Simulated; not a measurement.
Substrate model: monolayer MoS2, 4x4 cell, one far atom fixed; cell 12.7 x 12.7 Å at 60°; in-plane lattice constant set by hand. Computed with PBE-D3(BJ) (plane waves to 420 eV, PAW). k mesh 1 x 1 x 1. The slab states were run without spin polarisation. No Hubbard U. Cell and mesh are as stated and are not converged limits. All energies are electronic energies at 0 K, without vibrations. Each state was relaxed from one prepared geometry.

One H2S a cell is brought to monolayer MoS2. Relaxed result near the molecule:

```csv
atom,x (Å),y (Å),z (Å)
S(6),4.752,6.389,4.125
S(a0),6.737,5.205,7.369
H(a1),5.789,5.730,6.556
H(a2),7.296,6.422,7.562
```

Task: What is the adsorption energy against the free H2S and the slab before, and how much of it is dispersion?

Result: -0.22 eV (negative: bound); the D3 term gives -0.23 eV of it. Its closest contacts to the rest of the cell: H(a1)...S(6) 2.72 Å, H(a1)...S(15) 3.25 Å, H(a1)...S(18) 3.31 Å.
